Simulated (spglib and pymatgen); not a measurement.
BaHo2Te4: one structure

This cell was written in a non-standard basis with a shifted origin.

```
CELL_PARAMETERS angstrom
     -3.00367    16.48363    -1.47951
    -10.61008   -17.31779     6.32636
     10.53567    18.89111    -2.14434
ATOMIC_POSITIONS crystal
  Ba 0.73017 0.95842 0.36942
  Ba 0.25275 0.95842 0.34684
  Ba 0.59175 0.11942 0.00784
  Ba 0.06917 0.11942 0.03042
  Ho 0.99223 0.89876 0.60736
  Ho 0.64511 0.38569 0.45448
  Ho 0.67681 0.69215 0.92278
  Ho 0.11001 0.89876 0.98958
  Ho 0.83865 0.69215 0.26094
  Ho 0.48327 0.38569 0.11632
  Ho 0.32969 0.17908 0.76990
  Ho 0.21191 0.17908 0.38768
  Te 0.14729 0.71324 0.45230
  Te 0.56301 0.76084 0.53658
  Te 0.11601 0.62957 0.98358
  Te 0.81507 0.76084 0.78452
  Te 0.75891 0.31700 0.84068
  Te 0.84931 0.07317 0.25028
  Te 0.41781 0.00467 0.68178
  Te 0.17463 0.36460 0.92496
  Te 0.50685 0.31700 0.59274
  Te 0.79731 0.44827 0.30228
  Te 0.20591 0.44827 0.39368
  Te 0.32599 0.71324 0.77360
  Te 0.99593 0.36460 0.60366
  Te 0.52461 0.62957 0.07498
  Te 0.47261 0.00467 0.12698
  Te 0.90411 0.07317 0.69548
```

Question: Determine the space group and list the independent atoms.

Answer: Orthorhombic, point group mmm, Pearson symbol oP28; the primitive cell holds 28 atoms. Sites, in one of the equivalent choices of origin:

Space group Pnma (No. 62); a = 13.7678 Å, b = 4.4688 Å, c = 16.2158 Å, α = β = γ = 90.00°

```csv
atom,site,symmetry,x,y,z
Ba,4c,.m.,0.2387,0.2500,0.6695
Ho,4c,.m.,0.0809,0.2500,0.4032
Ho,4c,.m.,0.0589,0.2500,0.8902
Te,4c,.m.,0.0274,0.7500,0.2843
Te,4c,.m.,0.3740,0.2500,0.0281
Te,4c,.m.,0.2957,0.2500,0.3407
Te,4c,.m.,0.0894,0.2500,0.0757
```

Coordinates from mp-17273 of the Materials Project (computed, not measured). (spglib and pymatgen; tolerance 0.01 Å.)
